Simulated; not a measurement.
**Input and output of a self-consistent single point for CoAl (P4mm, 2 atoms in the cell) (unnamed code)**

Computed with PBEsol, PAW files made with PBE (plane waves; the unnamed code).

Input as run:

Input for the unnamed code:
```yaml
# CoAl
crystal:
  lattice:
    - [2.851420, 0.000000, 0.000000]
    - [0.000000, 2.851420, 0.000000]
    - [0.000000, 0.000000, 2.851420]
  atoms:
    - { symbol: Al, position: [0.500000, 0.500000, 0.517535] }
    - { symbol: Co, position: [0.000000, 0.000000, 0.000000] }
basis:
  ecutwfc: 420.0 eV
kpoints:
  mp_grid: { grid: [12, 12, 12] }
hamiltonian:
  xc: pbesol
  pseudopotentials: { paw: { folder: ./paw }, kind: paw }
scf:
  occupations: { method: gaussian, width: 0.1 eV }
output:
  forces: true
  eigenvalues: true
  stress: true
```

Log, with long lists cut:

```
WARN dft: RAYON_NUM_THREADS=1 ignored (pool sized by the plan → 1); use --threads N
Pseudopotentials: kind: paw
Pseudopotential: Al, paw, valence charge 3
Pseudopotential: Co, paw, valence charge 17
Crystal: 2 atoms, lattice volume = 23.184 Å³
Basis set: ecut = 420 eV, 461 PW (Γ), exchange–correlation on 40×40×40 points (8 copies of the dense FFT grid, shifted against one another)
Bands: 14, of which v1, the nominal top of the filled ones, is band 10 counted from 1 (9 counted from 0)
Symmetry: 8 space group operations
Space group: P4mm (ITA 99), of the structure as read, at distance tolerance 2.9e-5 Å
k-points: 196 of 1728 (time reversal used)
PAW frozen core: Al, regenerated for the run's functional, and the local potential with it
PAW frozen core: Co, regenerated for the run's functional, and the local potential with it
Initial density: superposition of atomic densities (chi_scale 0.1, normalization cell, long waves kept (reshape's long-wave potential 0.00 eV rms))
Initial wavefunctions: pseudopotential atomic-orbital guess
Eigensolver: davidson
Functional: x = pbesol(κ = 0.804, μ = 0.12345679012345678), c = pbesol(β = 0.046)
SCF iter   1: F=—  HF=-5618.992819 eV  |F-HF|=—  |Δ(HF+E_count)|=         —  Δρ=7.52e-2  dr2=1.13e0  ethr=3.10e-3  ⟨swp⟩=4.1  Hψ=12615  notcnv=0
all-band conjugate gradients solve this SCF's bands
preconditioner: auto → none
SCF iter   2: F=—  HF=-5618.976738 eV  |F-HF|=—  |Δ(HF+E_count)|=   1.61e-2  Δρ=7.89e-2  dr2=1.28e0  ethr=3.10e-3  ⟨swp⟩=1.0  Hψ=4312  notcnv=0
SCF iter   3: F=—  HF=-5618.767813 eV  |F-HF|=—  |Δ(HF+E_count)|=   2.09e-1  Δρ=1.58e-2  dr2=4.91e-2  ethr=3.10e-3  ⟨swp⟩=2.2  Hψ=3853  notcnv=0
SCF iter   4: F=—  HF=-5618.760866 eV  |F-HF|=—  |Δ(HF+E_count)|=   6.95e-3  Δρ=5.24e-3  dr2=5.40e-3  ethr=2.46e-4  ⟨swp⟩=1.1  Hψ=4196  notcnv=0  defer=10
SCF iter   5: F=—  HF=-5618.759624 eV  |F-HF|=—  |Δ(HF+E_count)|=   1.24e-3  Δρ=6.90e-4  dr2=7.16e-5  ethr=2.70e-5  ⟨swp⟩=1.8  Hψ=3221  notcnv=0  defer=10
SCF iter   6: F=—  HF=-5618.759617 eV  |F-HF|=—  |Δ(HF+E_count)|=   7.05e-6  Δρ=7.69e-5  dr2=8.75e-7  ethr=3.58e-7  ⟨swp⟩=1.9  Hψ=3521  notcnv=0  defer=10
SCF iter   7: F=-5618.759617 eV  HF=-5618.759617 eV  |F-HF|=2.15e-8  |Δ(HF+E_count)|=   5.25e-7  Δρ=1.06e-5  dr2=2.07e-8  ethr=5.00e-10  ⟨swp⟩=5.3  Hψ=12696  notcnv=0
SCF 1 converged in 7 iterations: F = -5618.759617 eV  dr2 = 2.07e-8
SCF converged after 7 iterations
Free energy (F): -5618.759617 eV
Harris-Foulkes:  -5618.759617 eV  (|F-HF|=2.15e-8)
Internal energy: -5618.755150 eV  (E = F + TS)
E sigma→0 (E₀):  -5618.757383 eV
Entropy (-TS):   -0.004467 eV (-2.233 meV/atom)
Fermi energy:    14.318944 eV
--- Per-component energies (eV) ---
  E_band       = -285.735076
  E_kinetic    = 321.980889
  E_local      = -3495.108027  (includes V_loc(G=0)·N_el)
  E_nonlocal   = 449.938987
  E_hartree    = 1577.171240
  E_xc         = -131.188402
  E_vxc        = -150.509839  (∫ρ·V_xc dr)
  E_paw        = -2000.464102  (= ΣΔE_a)
  E_vpaw       = -566.369290  (= ΣTr[D̂ρ^β])
  E_aug_tail   = -0.000050  (compensation charges beyond the density's cutoff)
  E_ewald      = -2341.293243
  E_core_change = 0.207559  (= ΣΔE_core)
  E_smearing   = -0.004467  (= −TS)
  E_closure    = 0.000000  (closes the sum)
  Σ components = -5618.759617   (vs F -5618.759617, Δ=0.00e0)
--- Forces (eV/Å), atoms counted from 1 ---
  atom   1  Al     0.00000000     0.00000000    -0.35126513
  atom   2  Co    -0.00000000     0.00000000     0.35126890
  max |Σ_I F_I| component: 3.77e-6 eV/Å
--- Stress (GPa, compression-positive) ---
       -5.310345       0.000000       0.000000
        0.000000      -5.310345       0.000000
        0.000000       0.000000      -5.438517
  P = ⅓ Tr σ = -5.3531 GPa (-53.531 kbar)
  The stress holds the Pulay correction. Without it, at fixed plane waves, as pw.x and ABINIT print it: P = -5.4245 GPa
--- Band table (eV; the first three rows and the last of 196) ---
  k-point 0: bands = ["-80.1122", "-43.5475", "-43.5475", "-43.5460", "3.2353", "11.3198", "11.3229", "13.4986", "13.5014", "13.5014", "20.2428", "20.2428", "20.2433", "23.0312"]
  k-point 1: bands = ["-80.1120", "-43.5489", "-43.5473", "-43.5473", "3.3668", "11.3092", "11.3562", "13.4301", "13.4301", "13.5061", "19.0848", "20.4262", "20.4262", "23.0133"]
  k-point 2: bands = ["-80.1115", "-43.5568", "-43.5467", "-43.5467", "3.7583", "11.2154", "11.4576", "13.2465", "13.2465", "13.5268", "17.3055", "20.9475", "20.9475", "22.9610"]
  k-point 195: bands = ["-80.1033", "-43.5821", "-43.5821", "-43.5806", "10.3792", "10.3827", "10.3827", "14.1013", "14.1027", "16.6391", "16.6391", "16.6499", "18.4002", "19.6844"]
```

The run converged in 7 iterations.

The starting cell has typed, rounded lattice constants, without a prior relaxation at this level. Its lattice was rescaled by up to half a per cent. One atom was moved a little off its site on purpose. Spin polarisation is off. With a pressure of about -5 GPa the cell is away from its equilibrium volume at this level. The unnamed code's pressure includes its estimate of the finite-basis (Pulay) stress.
